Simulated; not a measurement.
Rows from a G0W0 calculation on NaGeClF2 (perovskite-derived) (P4/mmm) (G0W0 on PBEsol, plane waves, PAW; 4×4×4 mesh, 74 empty bands, screening to 48 eV), in eV. Spin-orbit coupling is left out.

| row | k | band | start | Σx | Σc at the solution | Vxc |
| --- | --- | --- | --- | --- | --- | --- |
| A | (-0.500, -0.500, -0.500) | c2 | 6.854 | -7.828 | -3.511 | -12.381 |
| B | (-0.500, -0.500, -0.500) | c1 | 5.495 | -8.381 | -3.151 | -12.600 |
| C | (-0.500, -0.500, -0.500) | v2 | 0.476 | -31.769 | 6.647 | -23.768 |
| D | (-0.500, -0.500, -0.500) | v1 | 5.051 | -24.104 | 2.106 | -22.039 |

Q: Give the quasiparticle energies and the shift of each level.

The quasiparticle equation reads E = start + Σx + Σc(E) − Vxc.

| row | E (eV) | shift (eV) |
| --- | --- | --- |
| A | 7.896 | +1.042 |
| B | 6.563 | +1.068 |
| C | -0.878 | −1.353 |
| D | 5.092 | +0.041 |

The gap over the computed points goes from 0.44 eV to 1.47 eV.

Limits: not at the basis limit; no spin-orbit coupling; coarse k mesh.

Run time: 20 s on 4 threads of Arm Neoverse V1, shared host (G0W0, PBEsol, NaGeClF2, 5 atoms, k-mesh 4×4×4, cutoff 420 eV, 74 empty bands, screening cutoff 48 eV, contour deformation).

[Runs of the session that timed out or met a known fault of the program may be left out.]

[Cells called generated may have been cut or substituted from an entry of the Crystallography Open Database or the Materials Project.]

[Hosts, paths, dates, database ids (printed as entryN), source tags and the programs' standing remarks are cut or masked in the printed files.]
